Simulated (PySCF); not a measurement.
Gas-phase reaction: 3 GaH(CH3)2 + 4 F + C4H6 (butadiene) = 3 Ga(CH3)3 + CF4

Computed with PySCF and rigid-rotor harmonic-oscillator thermochemistry at 1 bar. † marks an energy on the PBE0/def2-TZVP geometry and frequencies; other levels use their own. MP2 freezes the core. Open shells (unrestricted): F (multiplicity 2); the rest are closed-shell singlets. Spin-orbit splitting is ignored; it lowers the true energy and changes the entropy of F. B3LYP is the form with VWN-RPA correlation. Ga: all electrons, no relativistic terms. GaH(CH3)2: computed as isolated molecules; such fragments, hydroxides, amides, oligomers or adducts are transient or little studied in the gas. MP2 isn't extrapolated to the basis-set limit.

```tsv
level	ΔH°(298 K), kJ
B3LYP/def2-TZVP†	-1462
M06-2X/def2-TZVP†	?
MP2/def2-TZVPP†	?
PBE/def2-SVP	-1656
PBE0/def2-SVP†	?
r2SCAN/def2-TZVP†	-1539
LDA/def2-TZVP†	-1934
ωB97M-V/def2-TZVP†	?
ωB97X-V/def2-TZVP†	-1541
```

**Question.** What belongs in the gaps?

**Answer.** 
- M06-2X/def2-TZVP†, ΔH°(298 K), kJ: -1553
- MP2/def2-TZVPP†, ΔH°(298 K), kJ: -1607
- PBE0/def2-SVP†, ΔH°(298 K), kJ: -1564
- ωB97M-V/def2-TZVP†, ΔH°(298 K), kJ: -1535
